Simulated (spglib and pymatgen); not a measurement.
Simulated powder pattern, Co Kα, λ = 1.79026 Å (kinematic, ideal powder, no thermal factors, no anomalous dispersion; the 14 strongest lines at most, above 1 %, up to 2θ = 90°):

```
2θ (°)  I/Imax (%)
------  ----------
15.80          100
26.67           31
26.99           32
31.15           25
31.43           28
31.90           14
38.31           17
41.68           16
42.05          7.8
42.27          9.4
48.69          7.8
56.55          7.5
58.23          8.3
63.59          7.1
```

Q: To which candidate does the pattern belong?
A) W(OF)2, Pmc2₁ (No. 26), a = 6.5142 Å, b = 3.8813 Å, c = 7.6706 Å, α = β = γ = 90.00°
B) WO2F, C2/c (No. 15), a = 9.9580 Å, b = 5.5048 Å, c = 5.5067 Å, α = γ = 90.00°, β = 123.44°
C) ReWO6, Fm-3m (No. 225), a = b = c = 7.6653 Å, α = β = γ = 90.00°
D) Na(WO3)2, Fm-3m (No. 225), a = b = c = 7.6821 Å, α = β = γ = 90.00°

A: A, W(OF)2, Pmc2₁ (No. 26), a = 6.5142 Å, b = 3.8813 Å, c = 7.6706 Å, α = β = γ = 90.00°

Other candidates: WO2F, DFT-relaxed, Materials Project mp-765195; ReWO6, DFT-relaxed, Materials Project mp-1404693; Na(WO3)2, DFT-relaxed, Materials Project mp-37307.

The structure is the DFT-relaxed one (GGA, GGA+U or r2SCAN) of Materials Project entry mp-759764. By spglib and pymatgen, symprec 0.01 Å.
